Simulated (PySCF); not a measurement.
PySCF input file for CH6O2Si2, SMILES O=C(O)[SiH2][SiH3], IEF-PCM-M06-2X/def2-SVP. The structure is a stationary point at ωB97X-D3(BJ)/def2-SVP. Other conformers were not sampled.

```python
import numpy as np
from pyscf import gto, scf, dft
from pyscf.solvent import pcm

mol = gto.M(
    atom='''
    O     2.38005257   -0.78248395    0.17729933
    C     1.37610596   -0.13999238    0.01246524
    O     1.33727406    1.20028578    0.19682885
    Si   -0.33997995   -0.83332402   -0.54390087
    Si   -1.97884459    0.57833736    0.32889783
    H     2.23252986    1.47910919    0.46030442
    H    -0.34386009   -0.83164088   -2.03500007
    H    -0.43715085   -2.23260024   -0.04757596
    H    -1.78191184    0.69938197    1.80245030
    H    -1.85900058    1.92247152   -0.30289620
    H    -3.34231194    0.03063119    0.06494340
    ''',
    basis='def2-SVP',
    charge=0,
    spin=0,
    max_memory=1600,
    verbose=3,
)
mf = dft.RKS(mol, xc='m06-2x').density_fit(auxbasis='def2-universal-jkfit')
mf.grids.level = 4
mf.conv_tol = 1e-9
mf.max_cycle = 100
mf.kernel()
res = {}
for name, eps in {'water': 78.355, '1-octanol': 9.8629, 'n-hexane': 1.8819}.items():
    s = mf.PCM()
    s.with_solvent.method, s.with_solvent.eps, s.with_solvent.lebedev_order = 'IEF-PCM', eps, 29
    s.kernel(mf.make_rdm1())
    res[name] = (s.e_tot, eps, s.dip_moment(), s.mo_energy, s.converged)
    print(f'{name}: electrostatic solvation free energy {(s.e_tot - mf.e_tot) * 627.509474:.3f} kcal/mol')
```

Output:

```
converged SCF energy = -770.698695439058

WARN: PCM is an experimental feature. It is still in testing.
Features and APIs may be changed in the future.

converged SCF energy = -770.707109524316
Dipole moment(X, Y, Z, Debye): -1.19866,  1.31330, -0.11964
water: electrostatic solvation free energy -5.280 kcal/mol

WARN: PCM is an experimental feature. It is still in testing.
Features and APIs may be changed in the future.

converged SCF energy = -770.705974943904
Dipole moment(X, Y, Z, Debye): -1.16179,  1.28470, -0.11485
1-octanol: electrostatic solvation free energy -4.568 kcal/mol

WARN: PCM is an experimental feature. It is still in testing.
Features and APIs may be changed in the future.

converged SCF energy = -770.701775027746
Dipole moment(X, Y, Z, Debye): -1.02600,  1.16762, -0.09546
n-hexane: electrostatic solvation free energy -1.932 kcal/mol
```

The calculation finished and met its thresholds.

Cost: about 4 core-minutes (a rough figure).
